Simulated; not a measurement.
Job for C7H7, SMILES [C]1=CC2C=CC1C2 (connectivity only; charge and spin as stated), charge +1, multiplicity 1, B3LYP-D3(BJ)/def2-SVP.

Input for the program:
```yaml
crystal:
  periodic: [false, false, false]
  atoms:
    - {symbol: C, position_ang: [1.01019483, -0.50155565, 0.64993986]}
    - {symbol: C, position_ang: [1.57522995, -0.20300848, -0.44507107]}
    - {symbol: C, position_ang: [0.28286270, 0.66960649, -0.79664410]}
    - {symbol: C, position_ang: [-0.86059827, -0.30938073, -1.09472055]}
    - {symbol: C, position_ang: [-1.20350239, -0.89645491, 0.03890029]}
    - {symbol: C, position_ang: [-0.32286635, -0.27857381, 1.14752804]}
    - {symbol: C, position_ang: [-0.22759666, 1.17980186, 0.59528959]}
    - {symbol: H, position_ang: [2.45613835, -0.33442818, -1.02947534]}
    - {symbol: H, position_ang: [0.55113377, 1.41740097, -1.53929367]}
    - {symbol: H, position_ang: [-1.28298100, -0.42445328, -2.07446000]}
    - {symbol: H, position_ang: [-1.94978637, -1.63988198, 0.23519183]}
    - {symbol: H, position_ang: [-0.57653338, -0.46240400, 2.18242932]}
    - {symbol: H, position_ang: [0.47979432, 1.81598555, 1.12452697]}
    - {symbol: H, position_ang: [-1.20010843, 1.66517210, 0.52974847]}
basis:
  gaussian:
    orbitals: def2-SVP
hamiltonian:
  xc: b3lyp
  dispersion: d3bj
total_charge: 1
relax: {f_tol: 0.002, max_steps: 200}
```

Log of the run:

```
WARN dft: RAYON_NUM_THREADS=1 ignored (pool sized by the plan → 1); use --threads N
Functional definition: B3LYP
integrals: 0.12 GiB planned
1560 factors; integrals over basis functions are off by at most 2.5e-4 eV
mean field: 0.65 GiB planned
mean field evaluation 1: about -7341.2321 eV, gradient 7.2e1 eV
mean field evaluation 2: about -7318.2218 eV, gradient 1.2e2 eV
mean field evaluation 4: about -7354.6849 eV, gradient 8.6e0 eV
mean field evaluation 8: about -7354.9186 eV, gradient 3.1e-1 eV
mean field evaluation 16: about -7354.9191 eV, gradient 2.7e-4 eV
mean field -7354.91910415 eV, -270.2882917343 hartree, gradient 6.9e-5 eV, S^2 0.000000; 0 other end points of the search recorded, 0 dependent functions left out
the calculation of the forces begins
reference -7354.91937394 eV, -270.2883016491 hartree; 24, 24 occupied and 109, 109 virtual orbitals, 1560 factors
relax step   1: F+E_penalty+E_count = -7355.58421535 eV  Δ(F+E_penalty+E_count) = +0.000e0 eV  max|allowed force component| = 6.837e-1 eV/Å  Δτ_max = 0.0000 Å  (29 SCF iters, accepted)
these checks for a lower state are left out or cut short: starts, cluster_reference, orbital_swaps, neighbouring_geometries, increment
integrals: 0.12 GiB planned
1560 factors; integrals over basis functions are off by at most 2.7e-4 eV
mean field: 0.65 GiB planned
mean field -7355.02594349 eV, -270.2922180076 hartree, gradient 1.8e-5 eV, S^2 0.000000; 0 other end points of the search recorded, 0 dependent functions left out
the calculation of the forces begins
reference -7355.02621360 eV, -270.2922279342 hartree; 24, 24 occupied and 109, 109 virtual orbitals, 1560 factors
relax step   2: F+E_penalty+E_count = -7355.68747153 eV  Δ(F+E_penalty+E_count) = -1.033e-1 eV  max|allowed force component| = 4.816e-1 eV/Å  Δτ_max = 0.0420 Å  (34 SCF iters, accepted)
these checks for a lower state are left out or cut short: starts, cluster_reference, orbital_swaps, neighbouring_geometries, increment
integrals: 0.12 GiB planned
1560 factors; integrals over basis functions are off by at most 2.8e-4 eV
mean field: 0.65 GiB planned
mean field evaluation 32: about -7355.0494 eV, gradient 1.3e-5 eV
mean field -7355.04937117 eV, -270.2930789589 hartree, gradient 1.3e-5 eV, S^2 0.000000; 0 other end points of the search recorded, 0 dependent functions left out
the calculation of the forces begins
reference -7355.04964151 eV, -270.2930888939 hartree; 24, 24 occupied and 109, 109 virtual orbitals, 1560 factors
relax step   3: F+E_penalty+E_count = -7355.70898629 eV  Δ(F+E_penalty+E_count) = -2.151e-2 eV  max|allowed force component| = 3.604e-1 eV/Å  Δτ_max = 0.0545 Å  (36 SCF iters, accepted)
these checks for a lower state are left out or cut short: starts, cluster_reference, orbital_swaps, neighbouring_geometries, increment
integrals: 0.12 GiB planned
1560 factors; integrals over basis functions are off by at most 2.7e-4 eV
mean field: 0.64 GiB planned
mean field -7355.05702411 eV, -270.2933601993 hartree, gradient 1.6e-5 eV, S^2 0.000000; 0 other end points of the search recorded, 0 dependent functions left out
the calculation of the forces begins
reference -7355.05729508 eV, -270.2933701574 hartree; 24, 24 occupied and 109, 109 virtual orbitals, 1560 factors
relax step   4: F+E_penalty+E_count = -7355.71502371 eV  Δ(F+E_penalty+E_count) = -6.037e-3 eV  max|allowed force component| = 1.123e0 eV/Å  Δτ_max = 0.0732 Å  (34 SCF iters, accepted)
these checks for a lower state are left out or cut short: starts, cluster_reference, orbital_swaps, neighbouring_geometries, increment
integrals: 0.12 GiB planned
1560 factors; integrals over basis functions are off by at most 2.7e-4 eV
mean field: 0.64 GiB planned
mean field -7355.08723818 eV, -270.2944705458 hartree, gradient 1.4e-5 eV, S^2 0.000000; 0 other end points of the search recorded, 0 dependent functions left out
the calculation of the forces begins
reference -7355.08750903 eV, -270.2944804995 hartree; 24, 24 occupied and 109, 109 virtual orbitals, 1560 factors
relax step   5: F+E_penalty+E_count = -7355.74491970 eV  Δ(F+E_penalty+E_count) = -2.990e-2 eV  max|allowed force component| = 5.846e-1 eV/Å  Δτ_max = 0.0151 Å  (34 SCF iters, accepted)
these checks for a lower state are left out or cut short: starts, cluster_reference, orbital_swaps, neighbouring_geometries, increment
integrals: 0.12 GiB planned
1560 factors; integrals over basis functions are off by at most 2.7e-4 eV
mean field: 0.64 GiB planned
[...]
the calculation of the forces begins
reference -7357.18886795 eV, -270.3717040154 hartree; 24, 24 occupied and 109, 109 virtual orbitals, 1554 factors
relax step  27: F+E_penalty+E_count = -7357.77969809 eV  Δ(F+E_penalty+E_count) = -1.195e-3 eV  max|allowed force component| = 9.808e-2 eV/Å  Δτ_max = 0.1022 Å  (32 SCF iters, accepted)
these checks for a lower state are left out or cut short: starts, cluster_reference, orbital_swaps, neighbouring_geometries, increment
integrals: 0.12 GiB planned
1554 factors; integrals over basis functions are off by at most 4.1e-4 eV
mean field: 0.62 GiB planned
mean field -7357.18365562 eV, -270.3715124659 hartree, gradient 2.6e-5 eV, S^2 0.000000; 0 other end points of the search recorded, 0 dependent functions left out
the calculation of the forces begins
reference -7357.18393384 eV, -270.3715226903 hartree; 24, 24 occupied and 109, 109 virtual orbitals, 1554 factors
relax step  28: F+E_penalty+E_count = -7357.77523785 eV  Δ(F+E_penalty+E_count) = +4.460e-3 eV  max|allowed force component| = 1.844e-1 eV/Å  Δτ_max = 0.0376 Å  (32 SCF iters, rejected (line search))
these checks for a lower state are left out or cut short: starts, cluster_reference, orbital_swaps, neighbouring_geometries, increment
integrals: 0.12 GiB planned
1554 factors; integrals over basis functions are off by at most 4.2e-4 eV
mean field: 0.62 GiB planned
mean field -7357.18960457 eV, -270.3717310857 hartree, gradient 2.5e-5 eV, S^2 0.000000; 0 other end points of the search recorded, 0 dependent functions left out
the calculation of the forces begins
reference -7357.18988277 eV, -270.3717413094 hartree; 24, 24 occupied and 109, 109 virtual orbitals, 1554 factors
relax step  29: F+E_penalty+E_count = -7357.78069000 eV  Δ(F+E_penalty+E_count) = -9.919e-4 eV  max|allowed force component| = 2.727e-2 eV/Å  Δτ_max = 0.0182 Å  (33 SCF iters, accepted)
these checks for a lower state are left out or cut short: starts, cluster_reference, orbital_swaps, neighbouring_geometries, increment
integrals: 0.12 GiB planned
1554 factors; integrals over basis functions are off by at most 4.1e-4 eV
mean field: 0.62 GiB planned
mean field evaluation 224: about -7357.1894 eV, gradient 3.4e-4 eV
mean field -7357.18938575 eV, -270.3717230442 hartree, gradient 2.4e-5 eV, S^2 0.000000; 0 other end points of the search recorded, 0 dependent functions left out
the calculation of the forces begins
reference -7357.18966397 eV, -270.3717332685 hartree; 24, 24 occupied and 109, 109 virtual orbitals, 1554 factors
relax step  30: F+E_penalty+E_count = -7357.78058145 eV  Δ(F+E_penalty+E_count) = +1.086e-4 eV  max|allowed force component| = 4.122e-2 eV/Å  Δτ_max = 0.0087 Å  (33 SCF iters, rejected (line search))
these checks for a lower state are left out or cut short: starts, cluster_reference, orbital_swaps, neighbouring_geometries, increment
integrals: 0.12 GiB planned
1554 factors; integrals over basis functions are off by at most 4.2e-4 eV
mean field: 0.62 GiB planned
mean field -7357.18969284 eV, -270.3717343296 hartree, gradient 1.2e-5 eV, S^2 0.000000; 0 other end points of the search recorded, 0 dependent functions left out
the calculation of the forces begins
reference -7357.18997101 eV, -270.3717445520 hartree; 24, 24 occupied and 109, 109 virtual orbitals, 1554 factors
relax step  31: F+E_penalty+E_count = -7357.78076478 eV  Δ(F+E_penalty+E_count) = -7.478e-5 eV  max|allowed force component| = 2.564e-2 eV/Å  Δτ_max = 0.0043 Å  (27 SCF iters, accepted)
these checks for a lower state are left out or cut short: starts, cluster_reference, orbital_swaps, neighbouring_geometries, increment
integrals: 0.12 GiB planned
1554 factors; integrals over basis functions are off by at most 4.2e-4 eV
mean field: 0.62 GiB planned
mean field -7357.18982286 eV, -270.3717391077 hartree, gradient 2.4e-5 eV, S^2 0.000000; 0 other end points of the search recorded, 0 dependent functions left out
the calculation of the forces begins
reference -7357.19010107 eV, -270.3717493319 hartree; 24, 24 occupied and 109, 109 virtual orbitals, 1554 factors
relax step  32: F+E_penalty+E_count = -7357.78085305 eV  Δ(F+E_penalty+E_count) = -8.826e-5 eV  max|allowed force component| = 8.472e-3 eV/Å  Δτ_max = 0.0064 Å  (26 SCF iters, accepted)
these checks for a lower state are left out or cut short: starts, cluster_reference, orbital_swaps, neighbouring_geometries, increment
integrals: 0.12 GiB planned
1554 factors; integrals over basis functions are off by at most 4.1e-4 eV
mean field: 0.62 GiB planned
mean field -7357.18983836 eV, -270.3717396772 hartree, gradient 4.4e-5 eV, S^2 0.000000; 0 other end points of the search recorded, 0 dependent functions left out
the calculation of the forces begins
reference -7357.19011658 eV, -270.3717499019 hartree; 24, 24 occupied and 109, 109 virtual orbitals, 1554 factors
relax step  33: F+E_penalty+E_count = -7357.78086179 eV  Δ(F+E_penalty+E_count) = -8.739e-6 eV  max|allowed force component| = 3.279e-3 eV/Å  Δτ_max = 0.0021 Å  (23 SCF iters, accepted)
these checks for a lower state are left out or cut short: starts, cluster_reference, orbital_swaps, neighbouring_geometries, increment
integrals: 0.12 GiB planned
1554 factors; integrals over basis functions are off by at most 4.1e-4 eV
mean field: 0.62 GiB planned
mean field -7357.18985434 eV, -270.3717402648 hartree, gradient 3.8e-5 eV, S^2 0.000000; 0 other end points of the search recorded, 0 dependent functions left out
the calculation of the forces begins
reference -7357.19013258 eV, -270.3717504898 hartree; 24, 24 occupied and 109, 109 virtual orbitals, 1554 factors
relax step  34: F+E_penalty+E_count = -7357.78086435 eV  Δ(F+E_penalty+E_count) = -2.562e-6 eV  max|allowed force component| = 1.405e-3 eV/Å  Δτ_max = 0.0018 Å  (22 SCF iters, accepted)
integrals: 0.12 GiB planned
1554 factors; integrals over basis functions are off by at most 4.1e-4 eV
mean field: 0.62 GiB planned
mean field evaluation 256: about -7357.1898 eV, gradient 1.8e-1 eV
mean field -7357.18985434 eV, -270.3717402648 hartree, gradient 3.8e-5 eV, S^2 0.000000; 1 other end points of the search recorded, 0 dependent functions left out
the calculation of the forces begins
reference -7357.19013258 eV, -270.3717504898 hartree; 24, 24 occupied and 109, 109 virtual orbitals, 1554 factors
Total energy: -7357.78114259 eV, -270.3934697068 hartree
Atom 0 at     1.339880    -0.722133     0.710452 Å, force    -0.000878    -0.000175     0.000264 eV/Å
Atom 1 at     2.463781    -1.163886     0.769019 Å, force     0.000669    -0.000386     0.000634 eV/Å
Atom 2 at    -1.161549     1.344100    -0.799318 Å, force     0.000631     0.000968     0.000613 eV/Å
Atom 3 at    -1.493925     0.066528    -1.247825 Å, force     0.000156    -0.000237     0.000588 eV/Å
Atom 4 at    -0.822579    -0.853944    -0.452522 Å, force    -0.001071    -0.000068     0.000871 eV/Å
Atom 5 at    -0.017740    -0.193119     0.614408 Å, force     0.001405     0.000070    -0.000582 eV/Å
Atom 6 at    -0.177046     1.315025     0.291404 Å, force    -0.000573     0.000061    -0.000795 eV/Å
Atom 7 at     3.465579    -1.554304     0.833325 Å, force     0.000016     0.000195    -0.000244 eV/Å
Atom 8 at    -1.586799     2.269918    -1.202818 Å, force    -0.000200    -0.000013     0.000095 eV/Å
Atom 9 at    -2.171498    -0.167969    -2.069815 Å, force     0.000009     0.000092    -0.000029 eV/Å
Atom 10 at    -0.863356    -1.941952    -0.567756 Å, force     0.000633    -0.000082    -0.000476 eV/Å
Atom 11 at    -0.550710    -0.405667     1.570798 Å, force    -0.000685    -0.000587    -0.000164 eV/Å
Atom 12 at     0.779488     1.747835    -0.066837 Å, force    -0.000147     0.000067    -0.000376 eV/Å
Atom 13 at    -0.472144     1.957394     1.141375 Å, force     0.000035     0.000095    -0.000400 eV/Å
Dipole moment:    -0.542030     0.281024    -0.266165 e Å
```

The calculation finished and met its thresholds.
